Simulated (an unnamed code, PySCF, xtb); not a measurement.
Bonds broken one at a time in the series SiF3-X. Isolated molecules, 0 K electronic values unless said otherwise. One relaxed conformer stands for each flexible species; it need not be the lowest. Strings in code marks are SMILES.

Quantity: homolytic bond dissociation enthalpy at 298 K (no spin–orbit term), in kJ/mol. Enthalpy corrections at 298 K come from GFN2-xTB frequencies (xtb).

Level 1: frozen-core MP2/6-31G* // r2SCAN-D4/def2-TZVP (PySCF)
Level 2: HF/3-21G // r2SCAN-D4/def2-TZVP (PySCF)
Level 3: HF/6-31G* // r2SCAN-D4/def2-TZVP (PySCF)
Level 4: HF/def2-TZVPP // r2SCAN-D4/def2-TZVP (unnamed code)

```tsv
species	level 1	level 2	level 3	level 4
F–Si bond of `F[Si](F)(F)S`, giving `F[Si](F)S` (F–Si–S–H torsion 62°) and `[F]`	671.7	446.0	510.9	516.4
Si–F bond of `B[Si](F)(F)F`, giving `B[Si](F)F` and `[F]`	647.7	459.0	519.8	508.3
F–Si bond of `F[SiH](F)F`, giving `F[SiH]F` and `[F]`	685.3	467.4	524.1	527.3
```
